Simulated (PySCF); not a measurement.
Constitutional and geometric isomers with formula C2H2O2. Gas-phase values, no solvent. One relaxed conformer stands for each flexible species; it need not be the lowest. Strings in code marks are SMILES.

The LUMO from two functionals at the same geometries (B3LYP-D3(BJ)/def2-TZVP), both in PySCF: PBE-D3(BJ)/def2-TZVP and B3LYP-D3(BJ)/def2-TZVP. B3LYP has the VWN-RPA correlation part, as in Gaussian. 

```
species                          B3LYP-D3(BJ)/def2-TZVP (eV)
-------------------------------  ---------------------------
`O=C=CO`                                               -1.82
`O=CC=O` (O–C–C–O torsion 180°)                        -3.42
`O=C1CO1`                                              -0.42
```

### Question
What does PBE-D3(BJ)/def2-TZVP give for each?

### Answer

- `O=C=CO`: -2.67
- `O=CC=O` (O–C–C–O torsion 180°): -4.28
- `O=C1CO1`: -1.27
Over these rows, drawn at random from the members with no instability flagged (it was tested for open shells, ions and some series alone), PBE minus B3LYP-D3(BJ): mean -0.85 eV, from -0.86 eV to -0.85 eV.
